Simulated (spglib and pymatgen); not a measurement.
**ErAlNi4 structure problem**

The cell below is in an arbitrary setting: basis, origin, orientation and order of atoms are not standard.

```yaml
crystal:
  lattice:
    - [2.46754, -4.15053, 3.97802]
    - [4.93509, 0.00000, -3.97802]
    - [2.46754, 4.15053, 0.00000]
  atoms:
    - { symbol: Al, position: [0.91250, 0.74813, 0.68975] }
    - { symbol: Al, position: [0.41250, 0.24813, 0.18975] }
    - { symbol: Er, position: [0.91250, 0.24813, 0.68975] }
    - { symbol: Er, position: [0.41250, 0.74813, 0.18975] }
    - { symbol: Ni, position: [0.74669, 0.08232, 0.18718] }
    - { symbol: Ni, position: [0.41250, 0.24813, 0.68975] }
    - { symbol: Ni, position: [0.16250, 0.99813, 0.43975] }
    - { symbol: Ni, position: [0.24669, 0.58232, 0.68718] }
    - { symbol: Ni, position: [0.57831, 0.91394, 0.69232] }
    - { symbol: Ni, position: [0.07831, 0.41394, 0.19232] }
    - { symbol: Ni, position: [0.66250, 0.49813, 0.93975] }
    - { symbol: Ni, position: [0.91250, 0.74813, 0.18975] }
```

Determine the space group and list the independent atoms.

Orthorhombic, point group mmm, Pearson symbol oS12; the primitive cell holds 6 atoms. Sites, in one of the equivalent choices of origin:

Space group Cmmm (No. 65); a = 4.935 Å, b = 8.301 Å, c = 3.978 Å, α = 90.00°, β = 90.00°, γ = 90.00°

| atom | site | symmetry | x | y | z |
|---|---|---|---|---|---|
| Er | 2b | mmm | 0.0000 | 0.5000 | 0.0000 |
| Al | 2d | mmm | 0.5000 | 0.5000 | 0.5000 |
| Ni | 4i | m2m | 0.0000 | 0.1684 | 0.0000 |
| Ni | 4f | ..2/m | 0.2500 | 0.2500 | 0.5000 |

Structure: Materials Project mp-1225548, relaxed with DFT. By spglib and pymatgen, symprec 0.01 Å.
